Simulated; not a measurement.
Input and output of a self-consistent single point for Rb2PdF6 (Fm-3m, 9 atoms in the cell) (unnamed code).

Level of theory: r2SCAN, default PAW files made with PBE (plane waves; the unnamed code).

```yaml
crystal:
  lattice:
    - [0.00000, 4.00319, 4.00319]
    - [4.00319, 0.00000, 4.00319]
    - [4.00319, 4.00319, 0.00000]
  atoms:
    - { symbol: Rb, position: [0.25000, 0.25000, 0.25000] }
    - { symbol: Rb, position: [0.75000, 0.75000, 0.75000] }
    - { symbol: Pd, position: [0.00000, 0.00000, 0.00000] }
    - { symbol: F, position: [0.76300, 0.23700, 0.23700] }
    - { symbol: F, position: [0.23700, 0.76300, 0.76300] }
    - { symbol: F, position: [0.23700, 0.76300, 0.23700] }
    - { symbol: F, position: [0.76300, 0.23700, 0.76300] }
    - { symbol: F, position: [0.23700, 0.23700, 0.76300] }
    - { symbol: F, position: [0.76300, 0.76300, 0.23700] }
```

Reference input (self-consistent single point, DFT, r2SCAN, plane waves, default PAW files made with PBE): basis.ecutwfc = 500 eV; kpoints.mp_grid.grid = 4 4 4; hamiltonian.xc = r2scan; hamiltonian.pseudopotentials = {kind: paw} (the program's default PAW files); scf.occupations.method = gaussian; scf.occupations.width = 0.1 eV. This run's input differs from it in these lines:

Input for the unnamed code:
```diff
@@ -17,3 +17,3 @@
 basis:
-  ecutwfc: 500.0
+  ecutwfc: 450.0
 kpoints:
```

The program printed (abridged):

```
SCF iter   1: F=—  HF=-18403.356855 eV  |F-HF|=—  |Δ(HF+E_count)|=         —  Δρ=1.25e-2  dr2=1.73e-1  dr2_τ=3.75e-1  ethr=1.77e-3  ⟨swp⟩=7.4  Hψ=1596  notcnv=0  defer=5
all-band conjugate gradients solve this SCF's bands
preconditioner: auto → Resta (q_TF=auto, 2.511 Å⁻¹)
SCF iter   2: F=—  HF=-18403.455356 eV  |F-HF|=—  |Δ(HF+E_count)|=   9.85e-2  Δρ=6.17e-3  dr2=2.63e-2  dr2_τ=1.05e-2  ethr=2.22e-4  ⟨swp⟩=2.1  Hψ=759  notcnv=0  defer=14
   [... lines left out ...]
SCF iter   6: F=—  HF=-18403.452589 eV  |F-HF|=—  |Δ(HF+E_count)|=   9.84e-6  Δρ=3.76e-5  dr2=1.58e-6  dr2_τ=3.54e-7  ethr=1.49e-8  ⟨swp⟩=2.0  Hψ=630  notcnv=0  defer=14
SCF iter   7: F=—  HF=-18403.452590 eV  |F-HF|=—  |Δ(HF+E_count)|=   1.54e-7  Δρ=7.14e-6  dr2=1.29e-7  dr2_τ=6.14e-9  ethr=2.02e-9  ⟨swp⟩=2.0  Hψ=512  notcnv=0  defer=14
SCF iter   8: F=-18403.452590 eV  HF=-18403.452590 eV  |F-HF|=6.23e-9  |Δ(HF+E_count)|=   8.26e-8  Δρ=1.86e-6  dr2=4.97e-9  dr2_τ=3.57e-10  ethr=1.28e-10  ⟨swp⟩=10.6  Hψ=1593  notcnv=0
SCF 1 converged in 8 iterations: F = -18403.452590 eV  dr2 = 4.97e-9
Free energy (F): -18403.452590 eV
Internal energy: -18403.452590 eV  (E = F + TS)
E sigma→0 (E₀):  -18403.452590 eV
Fermi energy:    5.334891 eV
--- Forces (eV/Å), atoms counted from 1 ---
  atom   1  Rb     0.00000000     0.00000000     0.00000000
  atom   2  Rb    -0.00000000    -0.00000000    -0.00000000
  atom   3  Pd    -0.00000000     0.00000000     0.00000000
  atom   4  F      0.27722261     0.00000000     0.00000000
  atom   5  F     -0.27722261    -0.00000000    -0.00000000
  atom   6  F     -0.00000000     0.27722261    -0.00000000
  atom   7  F      0.00000000    -0.27722261     0.00000000
  atom   8  F     -0.00000000    -0.00000000     0.27722261
  atom   9  F     -0.00000000    -0.00000000    -0.27722261
--- Stress (GPa, compression-positive) ---
        7.970430      -0.000000      -0.000000
       -0.000000       7.970430      -0.000000
        0.000000       0.000000       7.970430
  P = ⅓ Tr σ = 7.9704 GPa (79.704 kbar)
  The stress holds the Pulay correction. Without it, at fixed plane waves, as pw.x and ABINIT print it: P = 7.8558 GPa
```

The run converged in 8 iterations. Against the reference run the free energy goes up by 1.6 meV/atom, the pressure moves little (7.96 to 7.97 GPa), the largest force hardly changes (0.275 to 0.277 eV/Å) and the gap on the mesh hardly changes (2.781 to 2.780 eV).

The starting cell was generated: these elements placed on a structure prototype, without a prior relaxation; it need not be a known phase or ordering of this composition. The unnamed code's pressure includes its estimate of the finite-basis (Pulay) stress. The cutoff lies below the one recommended for these files.
